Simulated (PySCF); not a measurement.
Gas-phase reaction: 6 H2BNH2 → borazine + 3 NH3 + 3 BH3

Computed with PySCF (xtb for GFN2) and rigid-rotor harmonic-oscillator thermochemistry at 1 bar. † marks an energy on the PBE0/def2-TZVP geometry and frequencies; other levels use their own. CCSD(T) freezes the core. All species are closed-shell singlets. B3LYP is the form with VWN-RPA correlation. H2BNH2: computed as isolated molecules; such fragments, hydroxides, amides, oligomers or adducts are transient or little studied in the gas. CCSD(T) isn't extrapolated to the basis-set limit.

```
level              ΔH°(298 K), kJ
-----------------  --------------
B3LYP/def2-TZVP†              [?]
CCSD(T)/def2-SVP†             209
GFN2-xTB                      148
HF/def2-TZVP†                 141
M06-2X/def2-TZVP†             184
PBE0/def2-TZVP                [?]
r2SCAN/def2-TZVP†             [?]
```

Task: Fill in the missing entries.

Result: 
- B3LYP/def2-TZVP†, ΔH°(298 K), kJ: 206
- PBE0/def2-TZVP, ΔH°(298 K), kJ: 203
- r2SCAN/def2-TZVP†, ΔH°(298 K), kJ: 199
